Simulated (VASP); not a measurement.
# CaCdSO: structure and properties in VASP, part 3 of 9

Aim: relax CaCdSO, then compute properties on the relaxed cell. The cell is invented: it takes the structure of a Materials Project entry for Cd2TeS (space group 156 there), with some of its atoms replaced by other elements, volume scaled by an estimate. It may not be a known or stable phase. The atoms of the start are displaced at random from the sites of a P3m1 cell.

VASP 6.6.1, plane waves and PAW; the level of theory is named at each step.

So far, gap on the k-mesh (eV): step 3 (rough relaxation of the start cell) 0.440; step 4 (relaxing cell and atoms (PW91)) 0.438.

The structure was built from a prototype and need not be the compound's stable phase.

## (5) Single point with fields (PW91)

Level of this step: PW91; plane waves and PAW (Cd, Ca_sv, S, O); invented cell (VASP).

A single point on the relaxed cell gives a clean self-consistent state, with density, ELF and potential written out.

Input file INCAR:

```
SYSTEM = CaCdSO
PREC = Accurate
ENCUT = 520
EDIFF = 1E-06
NELM = 100
ISMEAR = -1
SIGMA = 0.05
LREAL = .FALSE.
ALGO = Normal
GGA = 91
NBANDS = 23
LORBIT = 11
LWAVE = .FALSE.
LCHARG = .TRUE.
ISIF = 2
LELF = .TRUE.
LVHAR = .TRUE.
```

Input file POSCAR:

```
CaCdSO
1.0
    3.9936749257      0.0040281019      0.0069132978
   -1.9932527652      3.4498953505      0.0020860786
    0.0103428554      0.0070203426      6.6224962385
Cd Ca S O
1 1 1 1
Direct
    0.6665824043      0.3379400382      0.5222417658
    0.9972965735      0.0019716231      0.9575065359
    0.6615469554      0.3338062330      0.1450350425
    0.9975140668      0.0030691058      0.6235846559
```

Input file KPOINTS:

```
Automatic mesh
0
Gamma
8 8 4
0 0 0
```

Potentials, in the order of the species: Cd, Ca_sv, S and O (PBE family, release 64).

Run with:

```
$ mpirun -np 2 vasp_std
```

Log:

```text
[banner, memory and clock lines left out]
running    2 mpi-ranks, on    1 nodes
 distrk:  each k-point on    2 cores,    1 groups
 distr:  one band on    1 cores,    2 groups

 POSCAR found type information on POSCAR CdCaS O
 POSCAR found :  4 types and       4 ions
 [... a notice as in an earlier step ...]

 LDA part: xc-table for (Slater(with rela. corr.)+CA(PZ))
 , standard interpolation
|                                                                             |
|           W    W    AA    RRRRR   N    N  II  N    N   GGGG   !!!           |
|           W    W   A  A   R    R  NN   N  II  NN   N  G    G  !!!           |
|           W    W  A    A  R    R  N N  N  II  N N  N  G       !!!           |
|           W WW W  AAAAAA  RRRRR   N  N N  II  N  N N  G  GGG   !            |
|           WW  WW  A    A  R   R   N   NN  II  N   NN  G    G                |
|           W    W  A    A  R    R  N    N  II  N    N   GGGG   !!!           |
|                                                                             |
|     The number of bands has been changed from the values supplied in        |
|     The orbitals not found in the WAVECAR file will be initialized with     |
|     random numbers, which is usually adequate. For correlated               |
|     calculations, however, you should redo the groundstate calculation.     |
|     I found NBANDS = 23. Now, NBANDS = 24.                                  |
|                                                                             |

 POSCAR, INCAR and KPOINTS ok, starting setup
 FFT: planning ... GRIDC
 FFT: planning ... GRID_SOFT
 FFT: planning ... GRID
 WAVECAR not read
 entering main loop
       N       E                     dE             d eps       ncg     rms          rms(c)
DAV:   1     0.269502354926E+03    0.26950E+03   -0.16271E+04  6336   0.132E+03
DAV:   2    -0.245240130366E+01   -0.27195E+03   -0.25958E+03  7368   0.353E+02
DAV:   3    -0.200880361216E+02   -0.17636E+02   -0.17504E+02  8712   0.869E+01
DAV:   4    -0.210493997781E+02   -0.96136E+00   -0.96060E+00 10416   0.137E+01
DAV:   5    -0.210548271234E+02   -0.54273E-02   -0.54271E-02  8520   0.125E+00    0.109E+01
DAV:   6    -0.177876069325E+02    0.32672E+01   -0.14934E+01  9376   0.436E+01    0.812E+00
DAV:   7    -0.174467863539E+02    0.34082E+00   -0.23743E+00  7848   0.103E+01    0.481E+00
DAV:   8    -0.173497538154E+02    0.97033E-01   -0.49811E-01  8288   0.494E+00    0.153E+00
DAV:   9    -0.173515857856E+02   -0.18320E-02   -0.60488E-02  7392   0.183E+00    0.473E-01
DAV:  10    -0.173522408699E+02   -0.65508E-03   -0.57408E-03  8496   0.425E-01    0.296E-01
DAV:  11    -0.173531950346E+02   -0.95416E-03   -0.12415E-03  8352   0.290E-01    0.128E-01
DAV:  12    -0.173535659135E+02   -0.37088E-03   -0.88930E-04  7376   0.172E-01    0.442E-02
DAV:  13    -0.173536021798E+02   -0.36266E-04   -0.64530E-05  8048   0.669E-02    0.265E-02
DAV:  14    -0.173536144075E+02   -0.12228E-04   -0.18849E-05  8320   0.266E-02    0.762E-03
DAV:  15    -0.173536159485E+02   -0.15410E-05   -0.29201E-06  6640   0.997E-03    0.188E-03
DAV:  16    -0.173536162206E+02   -0.27213E-06   -0.43944E-07  5304   0.383E-03
   1 F= -.17353616E+02 E0= -.17353453E+02  d E =-.326046E-03
```

It took 70 s on 2 MPI ranks of Intel Xeon 6975P-C (Granite Rapids), shared host; peak memory 0.7 GiB; 2.3 min of CPU time.

OUTCAR, selected parts (step 5):

```text
  LATTYP: Found a triclinic cell.
 ALAT       =     3.9914104054
 B/A-ratio  =     0.9982246217
 C/A-ratio  =     1.6591899513
 COS(alpha) =     0.0006601389
 COS(beta)  =     0.0039547367
 COS(gamma) =     0.4985417794

The static configuration has the point symmetry C_1 .

 Found    132 irreducible k-points:

   k-points           NKPTS =    132   k-points in BZ     NKDIM =    132   number of bands    NBANDS=     24

   ENCUT  =  520.0 eV  38.22 Ry    6.18 a.u.   7.43  7.41 12.31*2*pi/ulx,y,z

   NELECT =      34.0000    total number of electrons

 E-fermi :   0.7857

 k-point     1 :       0.0000    0.0000    0.0000
  band No.  band energies     occupation
    ...
     13      -0.2317      2.00000
     14      -0.2282      2.00000
     15      -0.1629      2.00000
     16       0.3788      1.99942
     17       0.3899      1.99927
     18       0.9156      0.13842
     19       6.3336      0.00000
     20       6.3593      0.00000
     21       6.7018      0.00000
     22       7.1259      0.00000
    ...

 k-point     2 :       0.1250   -0.0000    0.0000
  band No.  band energies     occupation
    ...
     13      -0.7429      2.00000
     14      -0.3180      2.00000
     15      -0.1548      2.00000
     16       0.0779      2.00000
     17       0.3844      1.99935
     18       1.5828      0.00000
     19       5.8671      0.00000
     20       6.3825      0.00000
     21       6.7074      0.00000
     22       7.3327      0.00000
    ...

  Total        0.0013224      0.0164021     -0.0015044     -0.0023132     -0.0063944     -0.0054531
  in kB        0.0232077      0.2878445     -0.0264005     -0.0405958     -0.1122163     -0.0956982
  external PRESSURE =       0.0948839 kB  Pullay stress =       0.0000000 kB

  energy-cutoff  :      520.00
  volume of cell :       91.30
      direct lattice vectors                 reciprocal lattice vectors
     3.993674926  0.004028102  0.006913298     0.250251050  0.144588366 -0.000544111
    -1.993252765  3.449895350  0.002086079    -0.000291662  0.289695536 -0.000306643
     0.010342855  0.007020343  6.622496239    -0.000261148 -0.000242191  0.151001128

 POSITION                                       TOTAL-FORCE (eV/Angst)
 -----------------------------------------------------------------------------------
      1.99391      1.17221      3.46386        -0.000140     -0.000026      0.005786
      3.98885      0.01754      6.34798        -0.001366      0.004507     -0.000291
      1.97814      1.15528      0.96576         0.000167     -0.003508     -0.003893
      3.98408      0.01898      4.13659         0.001339     -0.000973     -0.001602
 -----------------------------------------------------------------------------------
    total drift:                                0.000118      0.000155      0.000252

  FREE ENERGIE OF THE ION-ELECTRON SYSTEM (eV)
  ---------------------------------------------------
  free  energy   TOTEN  =       -17.3536162206 eV

  energy  without entropy=      -17.3532901746  energy(sigma->0) =      -17.35345320

[... 3 parts as in an earlier step ...]

[... 7 further parts left out ...]
```

This step gave:

```
SCF cycles                     : 16
bands                          : 24
pressure                       : 0.009488 GPa
gap on the k-mesh              : 0.4382 eV
least direct gap on the k-mesh : 0.5257 eV
```

Valence electrons inside each PAW sphere by angular momentum. Sphere charges, by row:

```csv
atom,s (e),p (e),d (e),tot (e)
Cd1,0.362,0.224,9.592,10.18
Ca2,2.053,5.868,0.33,8.251
S3,1.321,2.486,0,3.807
O4,1.561,3.324,0,4.884
```

Valence density in the ac plane at fractional y = 0.002, with atoms of Ca and O within 0.2 Å of it. It is the smooth field of the valence electrons, not physical close to the nuclei.

Values in e/Å³, 23 rows by 14 columns, each cell a mean:
```
6.6 5.2 2.5 0.7 0.2 0.1 0.1 0.1 0.1 0.1 0.3 1.2 3.6 5.8
5.8 4.6 2.1 0.6 0.1 0.1 0.1 0.1 0.1 0.1 0.2 1.0 3.1 5.1
3.1 2.3 1.0 0.3 0.1 0.0 0.0 0.0 0.0 0.0 0.1 0.5 1.5 2.7
1.1 0.8 0.4 0.1 0.1 0.0 0.0 0.0 0.0 0.0 0.1 0.2 0.5 0.9
0.4 0.3 0.2 0.1 0.1 0.0 0.0 0.0 0.0 0.0 0.1 0.1 0.3 0.4
0.8 0.6 0.3 0.2 0.1 0.0 0.0 0.0 0.0 0.1 0.1 0.2 0.4 0.7
3.0 1.9 0.8 0.3 0.1 0.1 0.0 0.0 0.1 0.1 0.2 0.4 1.2 2.4
6.3 4.1 1.4 0.4 0.2 0.1 0.1 0.1 0.1 0.1 0.2 0.7 2.3 5.0
7.3 4.9 1.6 0.5 0.2 0.1 0.1 0.1 0.1 0.1 0.3 0.8 2.7 6.0
5.1 3.3 1.2 0.4 0.2 0.1 0.2 0.2 0.2 0.2 0.2 0.6 1.9 4.0
1.8 1.2 0.5 0.2 0.2 0.2 0.2 0.2 0.2 0.2 0.2 0.3 0.8 1.4
0.4 0.4 0.2 0.1 0.1 0.1 0.2 0.2 0.2 0.1 0.1 0.2 0.3 0.4
0.1 0.1 0.1 0.1 0.1 0.1 0.1 0.1 0.1 0.1 0.1 0.1 0.1 0.1
0.0 0.0 0.0 0.0 0.1 0.1 0.1 0.1 0.1 0.1 0.0 0.0 0.0 0.0
0.0 0.0 0.0 0.0 0.0 0.1 0.1 0.1 0.1 0.1 0.0 0.0 0.0 0.0
0.0 0.0 0.0 0.0 0.1 0.1 0.1 0.1 0.1 0.1 0.0 0.0 0.0 0.0
0.0 0.0 0.0 0.0 0.1 0.1 0.1 0.1 0.1 0.1 0.1 0.0 0.0 0.0
0.0 0.0 0.0 0.1 0.1 0.2 0.2 0.2 0.2 0.1 0.1 0.1 0.0 0.0
0.0 0.0 0.1 0.1 0.1 0.2 0.3 0.3 0.3 0.2 0.1 0.1 0.0 0.0
0.1 0.1 0.1 0.1 0.2 0.2 0.3 0.3 0.3 0.2 0.1 0.1 0.1 0.1
0.6 0.5 0.2 0.2 0.2 0.2 0.3 0.3 0.3 0.2 0.2 0.2 0.3 0.5
2.7 2.0 0.8 0.3 0.2 0.2 0.2 0.2 0.2 0.2 0.2 0.4 1.3 2.3
5.1 3.9 1.7 0.5 0.2 0.1 0.1 0.2 0.1 0.1 0.2 0.8 2.6 4.4
```
Columns run along a (4.0 Å), rows up along c (6.6 Å). Atoms in or near the plane, at fractional coordinates: Ca at (0.00, 0.96), O at (0.00, 0.62).

Electrostatic potential energy in the ac plane at fractional y = 0.002, with atoms of Ca and O within 0.2 Å of it. With pseudopotentials it is smooth inside the atoms' cores, unlike the true potential.

Ten even steps from '0' (-37 eV) to '9' (6 eV), each cell a mean:
```
01367899987520
02468899987531
33578899988643
56788999998765
78889999999888
88999999999998
35899999999974
00699999999840
00599988899820
01799888899950
67999888889987
99999888889999
99999988899999
99999999999999
99999999999999
99999999999999
99999999999999
99999999999999
99999999999999
88899999999988
66789999998876
34578999998654
12468999987532
```
Columns run along a (4.0 Å; values clipped at the 3rd and 97th percentile), rows up along c (6.6 Å). Atoms in or near the plane, at fractional coordinates: Ca at (0.00, 0.96), O at (0.00, 0.62).

ELF in the ac plane at fractional y = 0.002, with atoms of Ca and O within 0.2 Å of it. It is the smooth field of the valence electrons, not physical close to the nuclei.

Values, 23 rows by 14 columns, each cell a mean:
```
0.52 0.63 0.72 0.50 0.12 0.13 0.37 0.48 0.28 0.09 0.23 0.63 0.71 0.59
0.57 0.67 0.73 0.52 0.12 0.06 0.18 0.26 0.13 0.05 0.23 0.64 0.73 0.63
0.66 0.69 0.62 0.33 0.06 0.03 0.06 0.08 0.05 0.03 0.12 0.46 0.67 0.68
0.46 0.42 0.27 0.10 0.03 0.02 0.03 0.04 0.03 0.02 0.04 0.15 0.34 0.44
0.21 0.18 0.14 0.10 0.07 0.04 0.04 0.04 0.04 0.05 0.08 0.12 0.16 0.20
0.66 0.61 0.50 0.34 0.19 0.09 0.06 0.06 0.07 0.12 0.25 0.41 0.56 0.64
0.84 0.84 0.76 0.56 0.29 0.12 0.08 0.08 0.09 0.17 0.40 0.65 0.81 0.84
0.63 0.76 0.79 0.62 0.31 0.12 0.10 0.10 0.10 0.17 0.42 0.71 0.80 0.71
0.46 0.69 0.79 0.61 0.27 0.11 0.11 0.12 0.11 0.15 0.39 0.71 0.78 0.60
0.73 0.80 0.78 0.53 0.20 0.11 0.14 0.16 0.13 0.13 0.30 0.65 0.82 0.78
0.85 0.82 0.68 0.37 0.14 0.12 0.17 0.19 0.15 0.12 0.19 0.49 0.76 0.83
0.72 0.66 0.46 0.20 0.11 0.13 0.17 0.19 0.16 0.11 0.12 0.28 0.55 0.69
0.42 0.35 0.20 0.10 0.08 0.12 0.15 0.17 0.15 0.11 0.08 0.12 0.26 0.38
0.12 0.09 0.06 0.05 0.07 0.10 0.13 0.13 0.12 0.09 0.06 0.05 0.07 0.10
0.02 0.02 0.02 0.04 0.08 0.12 0.15 0.16 0.14 0.11 0.06 0.03 0.02 0.02
0.01 0.01 0.03 0.08 0.17 0.27 0.32 0.34 0.31 0.23 0.13 0.06 0.02 0.01
0.01 0.02 0.06 0.18 0.35 0.49 0.55 0.57 0.54 0.43 0.28 0.12 0.04 0.02
0.01 0.02 0.09 0.29 0.53 0.67 0.72 0.73 0.70 0.62 0.43 0.20 0.05 0.02
0.02 0.02 0.08 0.30 0.60 0.75 0.79 0.80 0.78 0.70 0.49 0.19 0.04 0.02
0.14 0.09 0.06 0.20 0.55 0.78 0.82 0.83 0.81 0.71 0.40 0.12 0.06 0.11
0.56 0.42 0.16 0.11 0.39 0.73 0.82 0.83 0.80 0.61 0.25 0.10 0.27 0.49
0.74 0.71 0.50 0.17 0.18 0.54 0.75 0.79 0.71 0.38 0.12 0.28 0.63 0.73
0.64 0.69 0.66 0.34 0.11 0.33 0.62 0.70 0.54 0.20 0.14 0.50 0.71 0.67
```
Columns run along a (4.0 Å), rows up along c (6.6 Å). Atoms in or near the plane, at fractional coordinates: Ca at (0.00, 0.96), O at (0.00, 0.62).

In this run the pressure is 0.01 GPa, small enough to go on; single stress components reach 0.03 GPa.

## (6) Band structure (PW91)

The mesh alone shows little of the dispersion and can miss band extrema, so KPOINTS_OPT adds a path through the symmetry points after the self-consistent cycle.

Input file INCAR:

```
SYSTEM = CaCdSO
PREC = Accurate
ENCUT = 520
EDIFF = 1E-06
NELM = 100
ISMEAR = -1
SIGMA = 0.05
LREAL = .FALSE.
ALGO = Normal
GGA = 91
NBANDS = 31
LORBIT = 11
LWAVE = .FALSE.
LCHARG = .FALSE.
KPAR = 2
```

POSCAR is that of step 5.

KPOINTS is that of step 5.

Input file KPOINTS_OPT:

```
Line mode
16
Line-mode
Reciprocal
  0.50000000  -0.50000000   0.00000000 X
  0.00000000   0.00000000   0.00000000 GAMMA

  0.00000000   0.00000000   0.00000000 GAMMA
  0.00000000   0.00000000   0.50000000 Y

  0.50000000  -0.50000000   0.50000000 L
  0.00000000   0.00000000   0.00000000 GAMMA

  0.00000000   0.00000000   0.00000000 GAMMA
 -0.50000000   0.00000000  -0.50000000 Z

  0.00000000  -0.50000000  -0.50000000 N
  0.00000000   0.00000000   0.00000000 GAMMA

  0.00000000   0.00000000   0.00000000 GAMMA
 -0.50000000   0.00000000   0.00000000 M

  0.00000000  -0.50000000   0.00000000 R
  0.00000000   0.00000000   0.00000000 GAMMA
```

Run with:

```
$ mpirun -np 2 vasp_std
```

Log:

```text
[... set-up lines as in an earlier step ...]
 entering main loop
       N       E                     dE             d eps       ncg     rms          rms(c)
DAV:   1     0.270339893353E+03    0.27034E+03   -0.15664E+04  8184   0.102E+03
DAV:   2    -0.351709536935E+01   -0.27386E+03   -0.25667E+03  9082   0.293E+02
DAV:   3    -0.203143912602E+02   -0.16797E+02   -0.16604E+02 10840   0.714E+01
DAV:   4    -0.210494549374E+02   -0.73506E+00   -0.73131E+00 11743   0.961E+00
DAV:   5    -0.210548279062E+02   -0.53730E-02   -0.53728E-02 10111   0.103E+00    0.109E+01
DAV:   6    -0.177468926763E+02    0.33079E+01   -0.75760E+00 10068   0.338E+01    0.806E+00
DAV:   7    -0.174524341964E+02    0.29446E+00   -0.21565E+00  9654   0.845E+00    0.475E+00
DAV:   8    -0.173494599852E+02    0.10297E+00   -0.33169E-01  9483   0.369E+00    0.170E+00
DAV:   9    -0.173519161648E+02   -0.24562E-02   -0.47263E-02  9758   0.142E+00    0.436E-01
DAV:  10    -0.173522632529E+02   -0.34709E-03   -0.26101E-03  9528   0.289E-01    0.259E-01
DAV:  11    -0.173532757341E+02   -0.10125E-02   -0.98787E-04  9213   0.207E-01    0.912E-02
DAV:  12    -0.173535662368E+02   -0.29050E-03   -0.39213E-04 10617   0.976E-02    0.435E-02
DAV:  13    -0.173536140366E+02   -0.47800E-04   -0.56696E-05  9353   0.388E-02    0.105E-02
DAV:  14    -0.173536154286E+02   -0.13920E-05   -0.54245E-06  9846   0.138E-02    0.258E-03
DAV:  15    -0.173536160097E+02   -0.58111E-06   -0.65762E-07  7851   0.414E-03
   1 F= -.17353616E+02 E0= -.17353453E+02  d E =-.326226E-03
 Start KPOINTS_OPT (optional k-point list driver)
k-point batch [1-112\112]
       N       E                     dE             ncg
DAV:   1    -0.151918700476E+04   -0.56830E+05     6944
DAV:   2    -0.316523309211E+05   -0.30133E+05     7701
DAV:   3    -0.334444482507E+05   -0.17921E+04     9480
DAV:   4    -0.335310118913E+05   -0.86564E+02    10223
DAV:   5    -0.335315556337E+05   -0.54374E+00     8550
DAV:   6    -0.335315641739E+05   -0.85403E-02     9148
DAV:   7    -0.335315643115E+05   -0.13758E-03     9030
DAV:   8    -0.335315643147E+05   -0.32093E-05     5726
DAV:   9    -0.335315643151E+05   -0.36008E-06     4760
```

Elapsed: 1.8 min, on 2 MPI ranks; peak memory 1.3 GiB; 3.6 min of CPU time.

Parts of OUTCAR (step 6):

```text
   k-points           NKPTS =    132   k-points in BZ     NKDIM =    132   number of bands    NBANDS=     31

   NELECT =      34.0000    total number of electrons

 E-fermi :   0.7856

 k-point     1 :       0.0000    0.0000    0.0000
  band No.  band energies     occupation
    ...
     13      -0.2317      2.00000
     14      -0.2282      2.00000
     15      -0.1629      2.00000
     16       0.3788      1.99942
     17       0.3899      1.99927
     18       0.9155      0.13852
     19       6.3337      0.00000
     20       6.3593      0.00000
     21       6.7019      0.00000
     22       7.1259      0.00000
    ...

  Total        0.0001920      0.0152731     -0.0027619     -0.0023134     -0.0063934     -0.0054509
  in kB        0.0033703      0.2680318     -0.0484685     -0.0405984     -0.1121997     -0.0956593
  external PRESSURE =       0.0743112 kB  Pullay stress =       0.0000000 kB

 POSITION                                       TOTAL-FORCE (eV/Angst)
 -----------------------------------------------------------------------------------
      1.99391      1.17221      3.46386        -0.000140     -0.000026      0.005884
      3.98885      0.01754      6.34798        -0.001368      0.004506     -0.000124
      1.97814      1.15528      0.96576         0.000168     -0.003508     -0.003798
      3.98408      0.01898      4.13659         0.001340     -0.000973     -0.001962
 -----------------------------------------------------------------------------------
    total drift:                                0.000116      0.000154      0.000468

  FREE ENERGIE OF THE ION-ELECTRON SYSTEM (eV)
  ---------------------------------------------------
  free  energy   TOTEN  =       -17.3536160097 eV

  energy  without entropy=      -17.3532897836  energy(sigma->0) =      -17.35345290

[... 8 parts as in an earlier step ...]

[... 8 further parts left out ...]
```

Within 0.02 Å the cell has space group Cm; at a tight tolerance a small distortion makes it P1. Spin-orbit coupling is off here; it would split degenerate levels.

This step gave:

* SCF cycles: 15
* bands: 31
* Fermi energy: 0.7856 eV
* pressure: 0.007431 GPa
* least gap on mesh and path: 0.4381 eV
* least direct gap on mesh and path: 0.5256 eV

The electronic bands at the labelled points (eV, zero at the valence-band top; v1 is the highest filled band, c1 the lowest empty one):

```csv
point,v4,v3,v2,v1,c1,c2,c3,c4
X,-1.43,-1.30,-0.86,-0.17,3.54,4.36,5.40,6.04
0.47 of the way,-1.03,-1.00,-0.67,-0.13,2.28,4.66,5.86,6.14
Γ,-0.71,-0.64,-0.10,-0.09,0.44,5.86,5.88,6.22
0.47 of the way,-0.74,-0.73,-0.06,-0.05,1.00,5.25,5.83,5.86
Y,-0.77,-0.76,-0.01,0.00,1.92,3.94,5.80,5.83
jump to L,-1.37,-1.07,-0.54,-0.07,3.76,4.55,4.80,5.90
0.47 of the way,-1.07,-0.96,-0.50,-0.08,2.59,4.49,5.30,6.13
Γ,-0.71,-0.64,-0.10,-0.09,0.44,5.86,5.88,6.22
0.53 of the way,-1.07,-0.96,-0.59,-0.06,2.57,4.56,5.42,6.14
Z,-1.36,-1.05,-0.54,-0.06,3.76,4.54,4.81,5.89
jump to N,-1.37,-1.07,-0.54,-0.07,3.77,4.55,4.80,5.90
0.47 of the way,-1.07,-0.96,-0.50,-0.08,2.59,4.49,5.30,6.13
Γ,-0.71,-0.64,-0.10,-0.09,0.44,5.86,5.88,6.22
0.47 of the way,-0.97,-0.87,-0.65,-0.11,2.00,4.80,5.93,6.06
M,-1.45,-1.29,-0.86,-0.15,3.54,4.35,5.39,6.05
jump to R,-1.43,-1.30,-0.85,-0.17,3.53,4.36,5.41,6.04
0.47 of the way,-1.04,-1.00,-0.67,-0.13,2.28,4.65,5.86,6.14
Γ,-0.71,-0.64,-0.10,-0.09,0.44,5.86,5.88,6.22
```

Of the projections kept (Cd, Ca, S, O), the largest for each band there, as a share of the weight inside these atoms' spheres; weight between the spheres isn't counted:

```csv
point,v4,v3,v2,v1,c1,c2,c3,c4
X,S 0.57,O 0.86,O 0.67,S 0.84,Cd 0.49,Ca 0.71,Ca 0.36,Ca 0.61
Γ,O 0.85,O 0.64,S 0.82,S 0.82,Cd 0.60,Ca 0.95,Ca 0.95,S 0.45
Y,O 0.79,O 0.79,S 0.74,S 0.74,Cd 0.51,Ca 0.33,Ca 0.92,Ca 0.92
L,O 0.81,S 0.46,O 0.53,S 0.78,Ca 0.41,Ca 0.57,Cd 0.49,Ca 0.39
Γ,O 0.85,O 0.64,S 0.82,S 0.82,Cd 0.60,Ca 0.95,Ca 0.95,S 0.45
Z,O 0.81,S 0.46,O 0.53,S 0.78,Ca 0.40,Ca 0.56,Cd 0.49,Ca 0.38
```

The path finds the gap of the mesh within 0.02 eV, so the mesh comes close to both band edges.

[end of part 3 of 9]

[Lines on the potential files, build, host, timing and source positions are cut from VASP's logs without a mark.]

[Logs are printed without paths, hosts, clocks, repeated set-up lines and the standing remarks that a program may print on its own settings, such as how far it seeks lower states.]

[Hosts, paths, dates, database ids (printed as entryN), source tags and the programs' standing remarks are cut or masked in the printed files.]

[A measured line is paired with the nearest computed mode of its activity, which favours agreement.]

[In band tables of VASP the shares of atoms and orbitals are scaled to a sum of 1 inside the atoms' spheres.]
